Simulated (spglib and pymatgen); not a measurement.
This cell was written in a non-standard basis with a shifted origin.

```xyz
18
Lattice="12.9593 -7.4821 -5.8554 -4.3198 7.4821 0.0000 4.3198 7.4821 0.0000" Properties=species:S:1:pos:R:3 pbc="T T T"
Cu     7.6625     9.3127    -3.3147
Cu    -0.9771     9.3127    -0.3870
Hf     7.6625    -0.6634    -3.3147
Hf    10.8836     3.7336    -4.7786
Hf    10.8836    -0.0724    -4.7786
Hf     7.6625     4.3246    -3.3147
Hf     4.4414     3.7336    -1.8509
Hf     5.4651     9.3127    -1.8509
Hf    -0.9771     4.3246    -0.3870
Hf     3.3427     6.8186    -0.3870
Hf    14.1796     1.8306    -4.7786
Hf     4.4414    -0.0724    -1.8509
Pb     1.6621     4.7415    -1.8509
Pb     5.9819     6.4018    -1.8509
Pb     9.3431    -2.7405    -4.7786
Pb     2.3841     9.3127    -1.8509
Pb     8.6210     1.8306    -4.7786
Pb     9.3431     6.4018    -4.7786
```

Task: Reduce this cell to its standard setting and name the space group.

Result: Hexagonal, point group 6/mmm, Pearson symbol hP18; the primitive cell holds 18 atoms. Sites, in one of the equivalent choices of origin:

Space group P6₃/mcm (No. 193); a = b = 8.640 Å, c = 5.855 Å, α = β = 90.00°, γ = 120.00°

```
atom  site  symmetry       x       y       z
----  ----  --------  ------  ------  ------
Hf      4d       3.2  0.3333  0.6667  0.0000
Hf      6g       m2m  0.2543  0.2543  0.7500
Cu      2b      -3.m  0.0000  0.0000  0.0000
Pb      6g       m2m  0.3891  0.3891  0.2500
```

Structure: Materials Project mp-607409, relaxed with DFT. By spglib and pymatgen, symprec 0.01 Å.
